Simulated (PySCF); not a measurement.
C2H6FNSi, SMILES [SiH](N)(C=C)F.

Coordinates come from a ωB97X-D3(BJ)/def2-SVP optimisation. The structure was generated by enumeration, and PubChem lists no compound with its InChIKey, so it may never have been made. Other conformers were not sampled.

Calculation: HF/def2-TZVP (PySCF).

Computed frontier levels, gap, dipole moment and polarisability:
```json
{
 "highest_occupied_level": "-10.49 eV",
 "lowest_empty_level": "2.93 eV",
 "orbital_gap": "13.42 eV",
 "dipole_moment": "1.76 D",
 "quadrupole, principal values (traceless, Buckingham form, about the centre of nuclear charge)": "-7.20, -0.99, 8.19 D·Å",
 "mean_static_polarisability": "51.9 bohr³ (7.69 Å³)",
 "polarisability_principal_values": "42.6, 45.6, 67.5 bohr³"
}
```
